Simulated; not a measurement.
Consider the energy of the reaction as written. Reaction: cell B → cell A. A negative value means that the right-hand side lies lower.

Cell A: a sheet of composition Zn2S4, 6 atoms, square cell of 5.07 Å (25.7 Å²), symmetry P-42₁m within 0.02 Å, 2.7 Å thick under 16 Å of vacuum, in-plane vectors relaxed; planes from bottom to top: S2 | Zn2 | S2; a model cell; spin state with PBE: run without spin, k-point mesh 6×6×1.
```
ZnS2
1.0
    5.07088     0.00000     0.00000
    0.00000     5.07088     0.00000
    0.00000     0.00000    18.38000
Zn S
2 4
Direct
  0.00000   0.00000   0.50000
  0.50000   0.50000   0.50000
  0.14711   0.64711   0.57275
  0.85289   0.35289   0.57275
  0.35289   0.14711   0.42725
  0.64711   0.85289   0.42725
```

Cell B: a sheet of composition Zn2S4, 6 atoms, rectangular cell of 5.86 × 5.48 Å (32.1 Å²), symmetry P2₁/c within 0.02 Å, 1.4 Å thick under 16 Å of vacuum, in-plane vectors relaxed; planes from bottom to top: S2 | Zn2 | S2; a model cell; spin state with PBE: run without spin, k-point mesh 6×6×1.
```
ZnS2
1.0
    5.86019     0.00000     0.00000
    0.00000     5.48272     0.00000
    0.00000     0.00000    17.27229
Zn S
2 4
Cartesian
  2.93010   0.00000   8.63614
  0.00000   2.74136   8.63614
  5.34952   4.87751   9.33422
  0.51067   0.60521   7.93807
  2.41942   3.34657   7.93807
  3.44077   2.13615   9.33422
```

Computed with an electronic-structure code (plane waves, PAW), the program's default PAW set, cutoff 420 eV, 500 eV for r2SCAN. The structures are at rest with PBE; other levels are single points on them. HSE06 runs on coarser k-point meshes, mended by the PBE difference between the two meshes. Neutral cells; Fermi-Dirac smearing of at most 0.05 eV in the solids, energies taken to zero width. The lattices are those relaxed with PBE, so at other levels the solids can be strained, which adds to the spread. A dispersion term (D3(BJ), or D4 for r2SCAN) was computed beside these levels and is taken off wherever the name lacks it. Nuclei at rest; no vibrational terms. No structure search was made; lower ones may exist. The cells' k-point meshes differ in density, so the last digit is unsettled. Cell A has symmetry P-42₁m within 0.02 Å and got no random move, so less symmetric positions, which may lie lower, weren't tried. Cell B has symmetry P2₁/c within 0.02 Å and got no random move, so less symmetric positions, which may lie lower, weren't tried.

Q: Give the value at the level r2SCAN.

A: -1.45 eV, for cell B → cell A.

Q: How does the value move with the functional?

A: 
```csv
Level,value (eV),less r2SCAN
PBE,-1.32,0.13
HSE06,-1.35,0.10
```

The levels shown span 0.13 eV, from r2SCAN (-1.45) to PBE (-1.32).

The program is an electronic-structure code.
